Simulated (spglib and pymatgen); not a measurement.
An unreduced description of a crystal follows.

```xyz
8
Lattice="-4.0525 2.2493 5.1481 -0.4007 -3.5411 4.0898 0.2259 1.7456 5.1311" Properties=species:S:1:pos:R:3 pbc="T T T"
Ir    -0.3681    -0.4558     1.2078
Ir    -2.6238    -1.4010     7.3635
Ru    -2.5100    -0.5206     9.9264
Ru    -0.2561     0.4094     3.7759
Ru    -0.5677    -2.2204     3.2579
Ru    -2.4243     0.3635     5.3133
Ru    -2.3107     1.2408     7.8921
Ru    -0.4554    -1.3520     5.8103
```

Question: What is the symmetry of this crystal? Give space group, standard cell and sites.

Answer: Hexagonal, point group 6/mmm, Pearson symbol hP8; the primitive cell holds 8 atoms. Sites, in one of the equivalent choices of origin:

Space group P6₃/mmc (No. 194); a = 5.425 Å, b = 5.425 Å, c = 4.308 Å, α = 90.00°, β = 90.00°, γ = 120.00°

| atom | site | symmetry | x | y | z |
|---|---|---|---|---|---|
| Ru | 6h | mm2 | 0.1658 | 0.3316 | 0.2500 |
| Ir | 2d | -6m2 | 0.6667 | 0.3333 | 0.2500 |

Structure: Materials Project mp-862620, relaxed with DFT. (spglib and pymatgen; tolerance 0.01 Å.)
